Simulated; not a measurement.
# Pt(100) / 1 layer Au(100) / Pt(100): resistance against film thickness, part 2 of 3

Aim: what a thin film of another metal adds to the resistance, first Pt(100) / 1 layer Au(100) / Pt(100).

unnamed code; plane-wave DFT, LDA, PAW files; ballistic transport by layer matching (Landauer), zero bias; PAW set soft_1.

So far. Step 2 (With 1 layer): The lead's potential steps by 4.4 meV from period to period, small in itself. The program estimates the junction's conductance to 4.1 % from the k-mesh, 1.1 % from the leads' distance from neutral and 3 % from their steps. Step 3 (With 3 layers, k-mesh 13×13×1, film layers 3): The conductance of the junction is 7.0e14 S/m², 39 % under the 1.1e15 S/m² of the last finished run.

### Step 4. With 5 layers, k-mesh 13×13×1, film layers 5

The stack now holds 5 film layers; the k-mesh follows the cell, and the energies span -0.27 to 0.27 eV.

System of this step: Pt(100) / 5 layers Au(100) / Pt(100). The cell holds 14 atoms: 9 Pt and 5 Au. Its edges and angles: a = 2.773 Å, b = 2.773 Å, c = 28.673 Å, α = 90.0°, β = 90.0°, γ = 90.0°. It derives from Pt and Au. Regions: lead, 9 atoms (9 Pt); films, 5 atoms (5 Au). The structure is stacked along c, and the current runs across the ab planes.

input.yaml reads:

```yaml
crystal:
  lattice:
    - [2.7731313745, 0.0, 0.0]
    - [0.0, 2.7731313745, 0.0]
    - [0.0, 0.0, 28.6734061782]
  atoms:
    - { symbol: Pt, position: [0.0, 0.0, 0.0341937053] }
    - { symbol: Pt, position: [0.5, 0.5, 0.1025811158] }
    - { symbol: Pt, position: [0.0, 0.0, 0.1709685264] }
    - { symbol: Pt, position: [0.5, 0.5, 0.2393559369] }
    - { symbol: Au, position: [0.0, 0.0, 0.3120009727] }
    - { symbol: Au, position: [0.5, 0.5, 0.3889036337] }
    - { symbol: Au, position: [0.0, 0.0, 0.4658062947] }
    - { symbol: Au, position: [0.5, 0.5, 0.5427089557] }
    - { symbol: Au, position: [0.0, 0.0, 0.6196116168] }
    - { symbol: Pt, position: [0.5, 0.5, 0.6922566526] }
    - { symbol: Pt, position: [0.0, 0.0, 0.7606440631] }
    - { symbol: Pt, position: [0.5, 0.5, 0.8290314736] }
    - { symbol: Pt, position: [0.0, 0.0, 0.8974188842] }
    - { symbol: Pt, position: [0.5, 0.5, 0.9658062947] }
kpoints:
  mp_grid: { grid: [13, 13, 1] }
hamiltonian:
  xc: lda
  pseudopotentials: { kind: paw, paw: { folder: soft_1 }, xc_functional: pbe }
scf:
  occupations: { method: fermi_dirac, width: 0.1 }
output:
  transmission:
    leads: [[0, 1]]
    kmesh: [26, 26]
    e_range: [-0.27, 0.27]
    de: 0.036
  write_potential: true
  write_density: true
  volumetric_format: npy
```

The run is started by

```console
> dft run input.yaml --threads 4 --pin off --max-ram 8192MiB --backend cpu --events-out ev --progress --plain --runs-dir out
```

Numbers of over 12 decimals in the logs are rounded to 6 here.

What it wrote:

```text
[...]
Crystal: 14 atoms, lattice volume = 220.506 Å³
Basis set: ecut = 420 eV, 4387 PW (Γ)
Bands: 155, of which v1, the nominal top of the filled ones, is band 129 counted from 1 (128 counted from 0)
Symmetry: 16 space group operations
[...]
k-points: 28 of 169
[...]
--- Transmission ---
  basis      : 69 plane waves across, 48 finite elements along
  points     : 105, standing for a mesh of 26 x 26
[...]
filled         : 5.9 meV over the level at which it is neutral
    channels       : 2.130178e0 a spin
[...]
slowest decay  : 0.0151 /Å at (0.4615, 0.0385)
  junction   : crystal 0 to crystal 0, -0.70 to 26.01 Å
    transmission   : 6.941265e-1 a spin
[...]
resistance     : 9.7184e-4 Ω µm² beyond half of each lead's own
[key lines of the parts left out:]
SCF converged after 17 iterations
Free energy (F): -174548.410853 eV
Fermi energy:    21.934686 eV
```

Run time: 86 s. Hardware: 4 threads of AMD EPYC 7B13 (Zen 3), shared host; peak memory 1.3 GiB.

Numbers from this step:

- free energy: -174548.4109 eV
- energy at zero smearing: -174548.1460 eV
- Fermi energy: 21.93 eV
- step of the lead's potential: 5.3 meV
- estimated errors of the lead's conductance: 0, 4.9, 1 % (band edges, k-mesh, distance from neutral)
- lead conductance per cell: 2.199 G₀
- conductance of the junction: 7.03e14 S/m²
- junction conductance per cell: 0.6974 G₀
- estimated errors of the junction's conductance: 0.3, 0.1, 6, 4.8, 0.3 % (energy step, band edges, k-mesh, leads' steps, distance from neutral)
- area resistance that the stack adds (contact term taken off, spin by spin): 0.9718 fΩ m²

Per spin. Transmission, zone mean against energy, zero at the Fermi level:

```csv
energy (eV),"transmission, zone mean"
-0.270,0.710
-0.234,0.710
-0.198,0.711
-0.162,0.698
-0.126,0.697
-0.090,0.731
-0.054,0.726
-0.018,0.703
0.018,0.694
0.054,0.672
0.090,0.654
0.126,0.677
0.162,0.662
0.198,0.667
0.234,0.664
0.270,0.672
```

The conductance of the junction is 7.0e14 S/m², 0.74 % over the 7.0e14 S/m² of the last finished run, within the error estimates, leads' steps apart, of 3.8 and 6 %.

### Step 5. With 7 layers, k-mesh 13×13×1, film layers 7

The stack now holds 7 film layers; the k-mesh follows the cell, and the energies span -0.27 to 0.27 eV.

System of this step: Pt(100) / 7 layers Au(100) / Pt(100). The cell holds 16 atoms: 9 Pt and 7 Au. Its edges and angles: a = 2.773 Å, b = 2.773 Å, c = 33.084 Å, α = 90.0°, β = 90.0°, γ = 90.0°. It derives from Pt and Au. Regions: lead, 9 atoms (9 Pt); films, 7 atoms (7 Au). The structure is stacked along c, and the current runs across the ab planes.

input.yaml, the sections that differ from step 4:

```yaml
crystal:
  lattice:
    - [2.7731313745, 0.0, 0.0]
    - [0.0, 2.7731313745, 0.0]
    - [0.0, 0.0, 33.0835286494]
  atoms:
    - { symbol: Pt, position: [0.0, 0.0, 0.0296355933] }
    - { symbol: Pt, position: [0.5, 0.5, 0.0889067799] }
    - { symbol: Pt, position: [0.0, 0.0, 0.1481779665] }
    - { symbol: Pt, position: [0.5, 0.5, 0.2074491531] }
    - { symbol: Au, position: [0.0, 0.0, 0.2704104122] }
    - { symbol: Au, position: [0.5, 0.5, 0.3370617437] }
    - { symbol: Au, position: [0.0, 0.0, 0.4037130752] }
    - { symbol: Au, position: [0.5, 0.5, 0.4703644067] }
    - { symbol: Au, position: [0.0, 0.0, 0.5370157382] }
    - { symbol: Au, position: [0.5, 0.5, 0.6036670697] }
    - { symbol: Au, position: [0.0, 0.0, 0.6703184012] }
    - { symbol: Pt, position: [0.5, 0.5, 0.7332796603] }
    - { symbol: Pt, position: [0.0, 0.0, 0.7925508469] }
    - { symbol: Pt, position: [0.5, 0.5, 0.8518220335] }
    - { symbol: Pt, position: [0.0, 0.0, 0.9110932201] }
    - { symbol: Pt, position: [0.5, 0.5, 0.9703644067] }
# kpoints, hamiltonian, scf, output: as in step 4
```

What it wrote:

```text
[...]
Crystal: 16 atoms, lattice volume = 254.421 Å³
Basis set: ecut = 420 eV, 5059 PW (Γ)
Bands: 177, of which v1, the nominal top of the filled ones, is band 148 counted from 1 (147 counted from 0)
Symmetry: 16 space group operations
[...]
k-points: 28 of 169
[...]
--- Transmission ---
  basis      : 69 plane waves across, 52 finite elements along
  points     : 105, standing for a mesh of 26 x 26
[...]
filled         : 4.9 meV over the level at which it is neutral
    channels       : 2.142012e0 a spin
[...]
slowest decay  : 0.0089 /Å at (0.4615, 0.0385)
  junction   : crystal 0 to crystal 0, -0.70 to 30.42 Å
    transmission   : 6.888498e-1 a spin
[...]
resistance     : 9.7979e-4 Ω µm² beyond half of each lead's own
[key lines of the parts left out:]
SCF converged after 15 iterations
Free energy (F): -200281.147064 eV
Fermi energy:    21.706085 eV
```

Run time: 1.7 min. Hardware: 4 threads; peak memory 1.6 GiB; 6 min of CPU time.

Numbers from this step:

```
free energy                                                                : -200281.1471 eV
energy at zero smearing                                                    : -200280.8670 eV
Fermi energy                                                               : 21.71 eV
step of the lead's potential                                               : 5.2 meV
estimated errors of the lead's conductance                                 : 0, 4.9, 0.8 % (band edges, k-mesh, distance from neutral)
lead conductance per cell                                                  : 2.203 G₀
conductance of the junction                                                : 6.99e14 S/m²
junction conductance per cell                                              : 0.6939 G₀
estimated errors of the junction's conductance                             : 0.1, 0, 4.9, 2.3, 0.2 % (energy step, band edges, k-mesh, leads' steps, distance from neutral)
area resistance that the stack adds (contact term taken off, spin by spin) : 0.9798 fΩ m²
```

Per spin. Table of transmission, zone mean by energy, zero at the Fermi level:

| energy (eV) | transmission, zone mean |
| --- | --- |
| -0.270 | 0.690 |
| -0.234 | 0.689 |
| -0.198 | 0.694 |
| -0.162 | 0.711 |
| -0.126 | 0.681 |
| -0.090 | 0.710 |
| -0.054 | 0.720 |
| -0.018 | 0.703 |
| 0.018 | 0.689 |
| 0.054 | 0.672 |
| 0.090 | 0.663 |
| 0.126 | 0.675 |
| 0.162 | 0.661 |
| 0.198 | 0.659 |
| 0.234 | 0.659 |
| 0.270 | 0.671 |

The conductance of the junction is 7.0e14 S/m², 0.50 % under the 7.0e14 S/m² of the last finished run, within the error estimates, leads' steps apart, of 6 and 4.9 %.

### Step 6. With 9 layers, k-mesh 13×13×1, film layers 9

The stack now holds 9 film layers; the k-mesh follows the cell, and the energies span -0.27 to 0.27 eV.

System of this step: Pt(100) / 9 layers Au(100) / Pt(100). The cell holds 18 atoms: 9 Pt and 9 Au. Its edges and angles: a = 2.773 Å, b = 2.773 Å, c = 37.494 Å, α = 90.0°, β = 90.0°, γ = 90.0°. It derives from Pt and Au. Regions: lead, 9 atoms (9 Pt); films, 9 atoms (9 Au). The structure is stacked along c, and the current runs across the ab planes.

input.yaml, the sections that differ from step 5:

```yaml
crystal:
  lattice:
    - [2.7731313745, 0.0, 0.0]
    - [0.0, 2.7731313745, 0.0]
    - [0.0, 0.0, 37.4936511207]
  atoms:
    - { symbol: Pt, position: [0.0, 0.0, 0.0261497606] }
    - { symbol: Pt, position: [0.5, 0.5, 0.0784492817] }
    - { symbol: Pt, position: [0.0, 0.0, 0.1307488029] }
    - { symbol: Pt, position: [0.5, 0.5, 0.183048324] }
    - { symbol: Au, position: [0.0, 0.0, 0.2386038796] }
    - { symbol: Au, position: [0.5, 0.5, 0.2974154696] }
    - { symbol: Au, position: [0.0, 0.0, 0.3562270595] }
    - { symbol: Au, position: [0.5, 0.5, 0.4150386495] }
    - { symbol: Au, position: [0.0, 0.0, 0.4738502394] }
    - { symbol: Au, position: [0.5, 0.5, 0.5326618294] }
    - { symbol: Au, position: [0.0, 0.0, 0.5914734193] }
    - { symbol: Au, position: [0.5, 0.5, 0.6502850093] }
    - { symbol: Au, position: [0.0, 0.0, 0.7090965992] }
    - { symbol: Pt, position: [0.5, 0.5, 0.7646521548] }
    - { symbol: Pt, position: [0.0, 0.0, 0.816951676] }
    - { symbol: Pt, position: [0.5, 0.5, 0.8692511971] }
    - { symbol: Pt, position: [0.0, 0.0, 0.9215507183] }
    - { symbol: Pt, position: [0.5, 0.5, 0.9738502394] }
# kpoints, hamiltonian, scf, output: as in step 5
```

What it wrote:

```text
[...]
Crystal: 18 atoms, lattice volume = 288.336 Å³
Basis set: ecut = 420 eV, 5729 PW (Γ)
Bands: 200, of which v1, the nominal top of the filled ones, is band 167 counted from 1 (166 counted from 0)
Symmetry: 16 space group operations
[...]
k-points: 28 of 169
[...]
--- Transmission ---
  basis      : 69 plane waves across, 61 finite elements along
  points     : 105, standing for a mesh of 26 x 26
[...]
filled         : 6.0 meV over the level at which it is neutral
    channels       : 2.130178e0 a spin
[...]
slowest decay  : 0.0160 /Å at (0.4615, 0.0385)
  junction   : crystal 0 to crystal 0, -0.70 to 34.83 Å
    transmission   : 6.886636e-1 a spin
[...]
resistance     : 9.8815e-4 Ω µm² beyond half of each lead's own
[key lines of the parts left out:]
SCF converged after 13 iterations
Free energy (F): -226013.877127 eV
Fermi energy:    21.542068 eV
```

Wall time 1.9 min (4 threads); peak memory 2 GiB.

Numbers from this step:

- free energy: -226013.8771 eV
- energy at zero smearing: -226013.5899 eV
- Fermi energy: 21.54 eV
- step of the lead's potential: 4.7 meV
- estimated errors of the lead's conductance: 0, 4.9, 1 % (band edges, k-mesh, distance from neutral)
- lead conductance per cell: 2.199 G₀
- conductance of the junction: 6.95e14 S/m²
- junction conductance per cell: 0.6894 G₀
- estimated errors of the junction's conductance: 0.3, 0, 4.3, 2.7, 0.2 % (energy step, band edges, k-mesh, leads' steps, distance from neutral)
- area resistance that the stack adds (contact term taken off, spin by spin): 0.9881 fΩ m²

Per spin. Table of transmission, zone mean by energy, zero at the Fermi level:

```csv
energy (eV),"transmission, zone mean"
-0.270,0.680
-0.234,0.687
-0.198,0.710
-0.162,0.686
-0.126,0.687
-0.090,0.724
-0.054,0.706
-0.018,0.692
0.018,0.689
0.054,0.670
0.090,0.656
0.126,0.673
0.162,0.667
0.198,0.668
0.234,0.665
0.270,0.673
```

The conductance of the junction is 6.9e14 S/m², 0.64 % under the 7.0e14 S/m² of the last finished run, within the error estimates, leads' steps apart, of 4.9 and 4.3 %.

### Step 7. Cost and result by level

Times are for 4 threads of AMD EPYC 7B13 (Zen 3), shared host. Results by setting:

| no. | film layers | area resistance that the stack adds (contact term taken off, spin by spin) (fΩ m²) | conductance of the junction (S/m²) | time | memory (GiB) |
| --- | --- | --- | --- | --- | --- |
| 1 | 1 | 0.4211 | 1.14e15 | 2.2 min | 1.1 |
| 2 | 3 | 0.9837 | 6.98e14 | 74 s | 1.1 |
| 3 | 5 | 0.9718 | 7.03e14 | 86 s | 1.3 |
| 4 | 7 | 0.9798 | 6.99e14 | 1.7 min | 1.6 |
| 5 | 9 | 0.9881 | 6.95e14 | 1.9 min | 2.0 |

(Continued in part 3 of 3.)

[Logs are printed without paths, hosts, clocks, repeated set-up lines and the standing remarks that a program may print on its own settings, such as how far it seeks lower states.]

[Hosts, paths, dates, database ids (printed as entryN), source tags and the programs' standing remarks are cut or masked in the printed files.]
